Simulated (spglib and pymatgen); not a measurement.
Space group R-3m, hexagonal axes (No. 166); a = b = 3.815 Å, c = 18.427 Å, α = β = 90.00°, γ = 120.00°

```csv
atom,site,symmetry,x,y,z
La,3b,-3m,0.0000,0.0000,0.5000
Ag,3a,-3m,0.0000,0.0000,0.0000
O,6c,3m,0.0000,0.0000,0.1105
```

Q: List the strongest reflections for neutron radiation (λ = 1.5401 Å).

A: Simulated powder pattern, neutron, λ = 1.5401 Å (kinematic, ideal powder, no thermal factors, coherent scattering alone; the 30 strongest lines at most, above 1 %, up to 2θ = 90°):

```csv
2θ (°),I/Imax (%),hkl
14.40,31,(0003)
27.39,18,(1 0 -1 1)
28.67,100,(0 1 -1 2)
29.04,8.1,(0006)
33.33,3.1,(1 0 -1 4)
36.48,43,(0 1 -1 5)
44.19,4.9,(0009)
47.62,100,(1 1 -2 0)
48.10,77,(0 1 -1 8)
50.01,18,(1 1 -2 3)
55.81,5.1,(0 2 -2 1)
56.53,30,(2 0 -2 2)
56.75,15,(1 1 -2 6)
57.17,61,(1 0 -1 10)
59.36,1.2,(0 2 -2 4)
60.20,2.7,(0 0 0 12)
61.44,18,(2 0 -2 5)
66.97,15,(1 1 -2 9)
70.01,43,(2 0 -2 8)
72.48,13,(1 0 -1 13)
76.35,6.5,(2 1 -3 1)
76.96,39,(1 2 -3 2)
77.52,40,(0 2 -2 10)
77.64,1.8,(0 0 0 15)
79.42,1.6,(2 1 -3 4)
80.15,11,(1 1 -2 12)
81.24,25,(1 2 -3 5)
88.72,43,(3 0 -3 0)
89.08,67,(1 2 -3 8)
```

Structure: Materials Project mp-753260, relaxed with DFT. By spglib and pymatgen, symprec 0.01 Å.
